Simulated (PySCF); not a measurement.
Gas-phase reaction: 6 C2H4 → C6H6 + 6 CH3

Method: PySCF energies plus ideal-gas RRHO corrections (1 bar). The comparison is the NASA 1993 polynomial table, which mixes measured and estimated data. † marks an energy on the PBE0/def2-TZVP geometry and frequencies; other levels use their own. 6-31G* has spherical d functions here. Open shells (unrestricted): CH3 (multiplicity 2); the rest are closed-shell singlets. B3LYP is the form with VWN-RPA correlation. For this reaction the table lies outside the span of B3LYP, M06-2X, MP2, r2SCAN, ωB97M-V, ωB97X-V in their largest bases here; which side is off was not settled. The harmonic model lacks anharmonicity and excited electronic states, which grow with temperature; levels with a mode under 35 cm⁻¹ are left out.

log10 K (1 bar standard state):

| T (K) | table | B3LYP/def2-TZVP† | BLYP/def2-TZVP† | HF/6-31G* | PBE/def2-SVP |
|---|---|---|---|---|---|
| 500 | -61.4 | -56.6 | -59.7 | -20.9 | -57.1 |
| 1400 | -16.9 | -14.8 | -15.9 | -0.9 | -14.9 |
| 1600 | -13.8 | -11.8 | -12.8 | 0.5 | -12.0 |
| 2000 | -9.5 | -7.8 | -8.6 | 2.5 | -7.9 |
| 2500 | -6.1 | -4.6 | -5.2 | 4.1 | -4.7 |
Ten kJ in ΔG° is worth 1.04 decades in K at 500 K and 0.21 at 2500 K.
